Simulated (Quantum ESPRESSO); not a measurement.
Output of a Quantum ESPRESSO run (abridged):

```
     G-vector sticks info
     --------------------
     sticks:   dense  smooth     PW     G-vecs:    dense   smooth      PW
     Sum        1709     851    253                45583    16067    2621

     bravais-lattice index     =            5
     lattice parameter (alat)  =       8.9248  a.u.
     unit-cell volume          =     471.1754 (a.u.)^3
     number of atoms/cell      =            2
     number of atomic types    =            1
     number of electrons       =        30.00
     number of Kohn-Sham states=           19
     kinetic-energy cutoff     =      40.0000  Ry
     charge density cutoff     =     320.0000  Ry
     scf convergence threshold =      1.0E-10
     mixing beta               =       0.4000
     number of iterations used =            8  plain     mixing
     Exchange-correlation= PBESOL
                           (   1   4  10   8   0   0   0)

     crystal axes: (cart. coord. in units of alat)
               a(1) = (   0.479296  -0.276722   0.832887 )
               a(2) = (   0.000000   0.553443   0.832887 )
               a(3) = (  -0.479296  -0.276722   0.832887 )

     reciprocal axes: (cart. coord. in units 2 pi/alat)
               b(1) = (  1.043196 -0.602290  0.400214 )
               b(2) = (  0.000000  1.204579  0.400214 )
               b(3) = ( -1.043196 -0.602290  0.400214 )

     ./Bi_pbe_v1.uspp.F.UPF
     Pseudo is Ultrasoft + core correction, Zval = 15.0
     Using radial grid of  899 points,  6 beta functions with:
     Q(r) pseudized with  6 coefficients,  rinner =    1.000   1.000   1.000
                                                       1.000   1.000

     atomic species   valence    mass     pseudopotential
     Bi               15.00   208.98040     Bi( 1.00)

      6 Sym. Ops. (no inversion) found

     point group C_3v (3m)
     there are  3 classes
   Cartesian axes

     site n.     atom                  positions (alat units)
         1        Bi     tau(   1) = (   0.0000000   0.0000000   0.5952733  )
         2        Bi     tau(   2) = (   0.0000000   0.0000000   1.9139737  )

   Crystallographic axes

     site n.     atom                  positions (cryst. coord.)
         1        Bi     tau(   1) = (  0.2382370  0.2382370  0.2382370  )
         2        Bi     tau(   2) = (  0.7660000  0.7660000  0.7660000  )

     number of k points=     6  Gaussian smearing, width (Ry)=  0.0073
                       cart. coord. in units 2pi/alat
        k(    1) = (   0.0000000   0.0000000   0.0000000), wk =   0.0740741
        k(    2) = (  -0.3477321  -0.2007632   0.1334048), wk =   0.4444444
        k(    3) = (  -0.3477321   0.2007632   0.2668097), wk =   0.4444444
        k(    4) = (   0.3477321   0.6022897   0.0000000), wk =   0.4444444
        k(    5) = (   0.0000000   0.0000000   0.4002145), wk =   0.1481481
        k(    6) = (   0.6954643   0.4015265   0.1334048), wk =   0.4444444

     Dense  grid:    45583 G-vectors     FFT dimensions: (  54,  54,  54)

     Smooth grid:    16067 G-vectors     FFT dimensions: (  36,  36,  36)

     Initial potential from superposition of free atoms

     starting charge      27.9999, renormalised to      30.0000

     negative rho (up, down):  8.875E-02 0.000E+00

     Self-consistent Calculation

     iteration #  1     ecut=    40.00 Ry     beta= 0.40
     Davidson diagonalization with overlap

---- Real-time Memory Report at c_bands before calling an iterative solver
           192 MiB given to the printing process from OS
            36 MiB allocation reported by mallinfo(arena+hblkhd)
------------------
     ethr =  1.00E-02,  avg # of iterations =  5.8

     negative rho (up, down):  8.407E-02 0.000E+00

     total energy              =    -369.54605697 Ry
     estimated scf accuracy    <       1.35559406 Ry

     iteration #  2     ecut=    40.00 Ry     beta= 0.40
     Davidson diagonalization with overlap

---- Real-time Memory Report at c_bands before calling an iterative solver
           198 MiB given to the printing process from OS
            49 MiB allocation reported by mallinfo(arena+hblkhd)
------------------
     ethr =  4.52E-03,  avg # of iterations =  1.3

     negative rho (up, down):  8.409E-02 0.000E+00

     total energy              =    -369.56334975 Ry
     estimated scf accuracy    <       0.15089930 Ry

     iteration #  3     ecut=    40.00 Ry     beta= 0.40
     Davidson diagonalization with overlap

---- Real-time Memory Report at c_bands before calling an iterative solver
           199 MiB given to the printing process from OS
            49 MiB allocation reported by mallinfo(arena+hblkhd)
------------------
     ethr =  5.03E-04,  avg # of iterations =  2.0

     negative rho (up, down):  8.518E-02 0.000E+00

     total energy              =    -369.61264931 Ry
     estimated scf accuracy    <       0.00194269 Ry

   [... 7 blocks of this kind left out ...]

     iteration # 11     ecut=    40.00 Ry     beta= 0.40
     Davidson diagonalization with overlap

---- Real-time Memory Report at c_bands before calling an iterative solver
           202 MiB given to the printing process from OS
            53 MiB allocation reported by mallinfo(arena+hblkhd)
------------------
     ethr =  8.80E-11,  avg # of iterations =  2.0

     negative rho (up, down):  8.605E-02 0.000E+00

     total energy              =    -369.61313228 Ry
     estimated scf accuracy    <          2.9E-10 Ry

     iteration # 12     ecut=    40.00 Ry     beta= 0.40
     Davidson diagonalization with overlap

---- Real-time Memory Report at c_bands before calling an iterative solver
           202 MiB given to the printing process from OS
            53 MiB allocation reported by mallinfo(arena+hblkhd)
------------------
     ethr =  9.83E-13,  avg # of iterations =  4.2

     negative rho (up, down):  8.605E-02 0.000E+00

     End of self-consistent calculation

          k = 0.0000 0.0000 0.0000 (  1989 PWs)   bands (ev):

   -13.0876 -13.0876 -12.9375 -12.9375 -12.9306 -12.7554 -12.7436 -12.7436
   -12.6157 -12.6157  -3.3554   2.2919   8.2048   8.5835   8.5835  12.4538
    12.7750  12.7750  15.2293

     occupation numbers
     1.0000   1.0000   1.0000   1.0000   1.0000   1.0000   1.0000   1.0000
     1.0000   1.0000   1.0000   1.0000   1.0000   1.0000   1.0000   0.0000
     0.0000   0.0000   0.0000

          k =-0.3477-0.2008 0.1334 (  2003 PWs)   bands (ev):

   -13.0117 -12.9900 -12.9100 -12.8838 -12.8761 -12.8088 -12.7912 -12.7715
   -12.7186 -12.6943  -2.3336   0.3864   8.4189   8.6489   8.9229  10.2598
    10.8601  11.0876  15.6011

     occupation numbers
     1.0000   1.0000   1.0000   1.0000   1.0000   1.0000   1.0000   1.0000
     1.0000   1.0000   1.0000   1.0000   1.0000   1.0000   1.0000   0.0000
     0.0000   0.0000   0.0000

   [... 4 blocks of this kind left out ...]

     the Fermi energy is     9.4084 ev

!    total energy              =    -369.61313228 Ry
     estimated scf accuracy    <          9.2E-11 Ry
     smearing contrib. (-TS)   =      -0.00000000 Ry
     internal energy E=F+TS    =    -369.61313228 Ry

     The total energy is F=E-TS. E is the sum of the following terms:
     one-electron contribution =    -107.27035477 Ry
     hartree contribution      =      71.83818088 Ry
     xc contribution           =    -128.26918209 Ry
     ewald contribution        =    -205.91177630 Ry

     convergence has been achieved in  12 iterations

     negative rho (up, down):  8.605E-02 0.000E+00

     Forces acting on atoms (cartesian axes, Ry/au):

     atom    1 type  1   force =     0.00000000    0.00000000   -0.00758821
     atom    2 type  1   force =     0.00000000    0.00000000    0.00758821

     Total force =     0.010731     Total SCF correction =     0.000011

     negative rho (up, down):  8.605E-02 0.000E+00
          total   stress  (Ry/bohr**3)                   (kbar)     P=      -14.15
  -0.00005513   0.00000000   0.00000000           -8.11        0.00        0.00
   0.00000000  -0.00005513  -0.00000000            0.00       -8.11       -0.00
   0.00000000  -0.00000000  -0.00017839            0.00       -0.00      -26.24

   JOB DONE.
```

Question: Write an input that gives this output.

Answer: Other spellings and defaults could give the same log, and not every line can be read from it. The input that was run (DFT, PBEsol, plane waves, SSSP 1.1.2 efficiency (PBE) pseudopotentials):

```fortran
&control
   calculation = 'scf',
   prefix = 'scf',
   outdir = './out',
   pseudo_dir = './',
   verbosity = 'high',
   tprnfor = .true.,
   tstress = .true.,
/
&system
   ibrav = 5,
   A = 4.722810682,
   cosAB = 0.54055045784,
   nat = 2,
   ntyp = 1,
   ecutwfc = 40,
   ecutrho = 320,
   occupations = 'smearing',
   smearing = 'gauss',
   degauss = 0.0073499,
   input_dft = 'pbesol',
/
&electrons
   conv_thr = 1e-10,
   mixing_beta = 0.4,
/
ATOMIC_SPECIES
Bi   208.9804  Bi_pbe_v1.uspp.F.UPF
ATOMIC_POSITIONS bohr
Bi    0.000000000    0.000000000    5.312706365
Bi    0.000000000    0.000000000   17.081868374
K_POINTS automatic
3 3 3  0 0 0
```

The starting cell has typed, rounded lattice constants, without a prior relaxation at this level. Its lattice was rescaled by up to half a per cent. One atom was moved a little off its site on purpose.
